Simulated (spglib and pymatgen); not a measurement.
```cif
data_Al2Cs2F12Mg2
_chemical_formula_sum 'Cs2 Mg2 Al2 F12'
_space_group_name_H-M_alt 'P 1'
_space_group_IT_number 1
_cell_length_a 7.22298
_cell_length_b 7.22298
_cell_length_c 7.22298
_cell_angle_alpha 120.465
_cell_angle_beta 119.319
_cell_angle_gamma 90.190
loop_
_space_group_symop_operation_xyz
  'x, y, z'
loop_
_atom_site_label
_atom_site_type_symbol
_atom_site_fract_x
_atom_site_fract_y
_atom_site_fract_z
_atom_site_occupancy
Cs1 Cs 0.62221 0.87221 0.75000 1
Cs2 Cs 0.37779 0.12779 0.25000 1
Mg1 Mg 0.50000 0.50000 0.00000 1
Mg2 Mg 0.00000 0.50000 0.50000 1
Al1 Al 0.00000 0.50000 0.00000 1
Al2 Al 0.00000 0.00000 0.50000 1
F1 F 0.05330 0.80330 0.25000 1
F2 F 0.94670 0.19670 0.75000 1
F3 F 0.67477 0.42477 0.25000 1
F4 F 0.32523 0.57523 0.75000 1
F5 F 0.05613 0.83132 0.62881 1
F6 F 0.94387 0.16868 0.37119 1
F7 F 0.70251 0.42732 0.87119 1
F8 F 0.29749 0.57268 0.12881 1
F9 F 0.94387 0.57268 0.77519 1
F10 F 0.05613 0.42732 0.22481 1
F11 F 0.29749 0.16868 0.72481 1
F12 F 0.70251 0.83132 0.27519 1
```

**Question.** Determine the space group and list the independent atoms.

**Answer.** Orthorhombic, point group mmm, Pearson symbol oI36; the primitive cell holds 18 atoms. Sites, in one of the equivalent choices of origin:

Space group Imma (No. 74); a = 7.1721 Å, b = 7.2972 Å, c = 10.1979 Å, α = 90.00°, β = 90.00°, γ = 90.00°

```tsv
atom	site	symmetry	x	y	z
Cs	4e	mm2	0.0000	0.2500	0.1278
Mg	4b	2/m..	0.0000	0.0000	0.5000
Al	4d	.2/m.	0.2500	0.2500	0.7500
F	4e	mm2	0.0000	0.7500	0.1967
F	4e	mm2	0.0000	0.2500	0.4248
F	16j	1	0.2020	0.0732	0.6293
```

The structure is the DFT-relaxed one (GGA, GGA+U or r2SCAN) of Materials Project entry mp-1225922. (spglib and pymatgen; tolerance 0.01 Å.)
